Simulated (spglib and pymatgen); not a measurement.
Space group P-1 (No. 2); a = 6.742 Å, b = 7.778 Å, c = 8.694 Å, α = 76.98°, β = 74.69°, γ = 73.30°

```csv
atom,site,symmetry,x,y,z
Ce,2i,1,0.1038,0.1454,0.2993
Ce,2i,1,0.1294,0.6411,0.3110
Ce,2i,1,0.7043,0.0655,0.0843
Ce,2i,1,0.5219,0.2452,0.4804
Ce,2i,1,0.7101,0.5374,0.0874
O,2i,1,0.0317,0.4767,0.1643
O,2i,1,0.0282,0.9240,0.1614
O,2i,1,0.1727,0.3415,0.4682
O,2i,1,0.4866,0.5669,0.3402
O,2i,1,0.3601,0.6459,0.0543
O,2i,1,0.7612,0.2491,0.2358
O,2i,1,0.1493,0.8473,0.4602
O,2i,1,0.3252,0.1604,0.0329
O,2i,1,0.4784,0.0248,0.3336
```

**Question.** List all atoms of the conventional cell.

**Answer.** 28 atoms, in fractional coordinates:

| atom | x | y | z |
|---|---|---|---|
| Ce | 0.1038 | 0.1454 | 0.2993 |
| Ce | 0.8962 | 0.8546 | 0.7007 |
| Ce | 0.1294 | 0.6411 | 0.3110 |
| Ce | 0.8706 | 0.3589 | 0.6890 |
| Ce | 0.2957 | 0.9345 | 0.9157 |
| Ce | 0.7043 | 0.0655 | 0.0843 |
| Ce | 0.4781 | 0.7548 | 0.5196 |
| Ce | 0.5219 | 0.2452 | 0.4804 |
| Ce | 0.2899 | 0.4626 | 0.9126 |
| Ce | 0.7101 | 0.5374 | 0.0874 |
| O | 0.0317 | 0.4767 | 0.1643 |
| O | 0.9683 | 0.5233 | 0.8357 |
| O | 0.0282 | 0.9240 | 0.1614 |
| O | 0.9718 | 0.0760 | 0.8386 |
| O | 0.1727 | 0.3415 | 0.4682 |
| O | 0.8273 | 0.6585 | 0.5318 |
| O | 0.4866 | 0.5669 | 0.3402 |
| O | 0.5134 | 0.4331 | 0.6598 |
| O | 0.3601 | 0.6459 | 0.0543 |
| O | 0.6399 | 0.3541 | 0.9457 |
| O | 0.2388 | 0.7509 | 0.7642 |
| O | 0.7612 | 0.2491 | 0.2358 |
| O | 0.1493 | 0.8473 | 0.4602 |
| O | 0.8507 | 0.1527 | 0.5398 |
| O | 0.3252 | 0.1604 | 0.0329 |
| O | 0.6748 | 0.8396 | 0.9671 |
| O | 0.4784 | 0.0248 | 0.3336 |
| O | 0.5216 | 0.9752 | 0.6664 |

Structure: Materials Project mp-32613, relaxed with DFT. Worked out with spglib and pymatgen to 0.01 Å.
